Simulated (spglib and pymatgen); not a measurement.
## Mg2NbN3: one structure

```cif
data_Mg8N12Nb4
_chemical_formula_sum 'Mg8 Nb4 N12'
_space_group_name_H-M_alt 'C2/m'
_space_group_IT_number 12
_space_group_name_Hall '-C 2y'
_cell_length_a 5.40393
_cell_length_b 9.34573
_cell_length_c 5.39729
_cell_angle_alpha 90.000
_cell_angle_beta 109.651
_cell_angle_gamma 90.000
loop_
_atom_site_label
_atom_site_type_symbol
_atom_site_symmetry_multiplicity
_atom_site_Wyckoff_symbol
_atom_site_fract_x
_atom_site_fract_y
_atom_site_fract_z
_atom_site_occupancy
Mg1 Mg 4 h 0.50000 0.33688 0.50000 1
Mg2 Mg 2 d 0.00000 0.50000 0.50000 1
Mg3 Mg 2 a 0.00000 0.00000 0.00000 1
Nb1 Nb 4 g 0.00000 0.33186 0.00000 1
N1 N 8 j 0.25157 0.17319 0.23489 1
N2 N 4 i 0.23379 0.50000 0.24002 1
```

### Question
Compute the powder pattern for Cu Kα radiation (λ = 1.54184 Å).

### Answer
Simulated powder pattern, Cu Kα, λ = 1.54184 Å (kinematic, ideal powder, no thermal factors, no anomalous dispersion; the 30 strongest lines at most, above 1 %, up to 2θ = 90°):

```json
[
 {"2θ (°)": "17.45", "I/Imax (%)": "71", "hkl": "(001)"},
 {"2θ (°)": "18.99", "I/Imax (%)": "15", "hkl": "(020)"},
 {"2θ (°)": "19.86", "I/Imax (%)": "24", "hkl": "(110)"},
 {"2θ (°)": "22.27", "I/Imax (%)": "19", "hkl": "(-1 1 1)"},
 {"2θ (°)": "25.90", "I/Imax (%)": "15", "hkl": "(021)"},
 {"2θ (°)": "30.28", "I/Imax (%)": "7.7", "hkl": "(111)"},
 {"2θ (°)": "33.67", "I/Imax (%)": "12", "hkl": "(-2 0 1)"},
 {"2θ (°)": "33.73", "I/Imax (%)": "24", "hkl": "(130)"},
 {"2θ (°)": "35.26", "I/Imax (%)": "51", "hkl": "(-1 3 1)"},
 {"2θ (°)": "35.27", "I/Imax (%)": "25", "hkl": "(200)"},
 {"2θ (°)": "35.32", "I/Imax (%)": "26", "hkl": "(002)"},
 {"2θ (°)": "40.89", "I/Imax (%)": "50", "hkl": "(-2 0 2)"},
 {"2θ (°)": "41.00", "I/Imax (%)": "100", "hkl": "(131)"},
 {"2θ (°)": "44.81", "I/Imax (%)": "9.4", "hkl": "(-1 3 2)"},
 {"2θ (°)": "44.88", "I/Imax (%)": "4.7", "hkl": "(201)"},
 {"2θ (°)": "54.14", "I/Imax (%)": "7.4", "hkl": "(132)"},
 {"2θ (°)": "59.26", "I/Imax (%)": "30", "hkl": "(-3 3 1)"},
 {"2θ (°)": "59.32", "I/Imax (%)": "30", "hkl": "(-1 3 3)"},
 {"2θ (°)": "59.33", "I/Imax (%)": "15", "hkl": "(060)"},
 {"2θ (°)": "59.42", "I/Imax (%)": "15", "hkl": "(202)"},
 {"2θ (°)": "70.82", "I/Imax (%)": "7.6", "hkl": "(-3 3 3)"},
 {"2θ (°)": "70.94", "I/Imax (%)": "7.5", "hkl": "(260)"},
 {"2θ (°)": "70.97", "I/Imax (%)": "7.5", "hkl": "(062)"},
 {"2θ (°)": "70.99", "I/Imax (%)": "7.6", "hkl": "(331)"},
 {"2θ (°)": "71.04", "I/Imax (%)": "7.6", "hkl": "(133)"},
 {"2θ (°)": "74.57", "I/Imax (%)": "14", "hkl": "(-2 6 2)"},
 {"2θ (°)": "74.59", "I/Imax (%)": "7.2", "hkl": "(400)"},
 {"2θ (°)": "74.70", "I/Imax (%)": "7.1", "hkl": "(004)"},
 {"2θ (°)": "88.62", "I/Imax (%)": "4.6", "hkl": "(-4 0 4)"},
 {"2θ (°)": "88.92", "I/Imax (%)": "9.1", "hkl": "(262)"}
]
```

Coordinates from mp-1247557 of the Materials Project (computed, not measured). By spglib and pymatgen, symprec 0.01 Å.
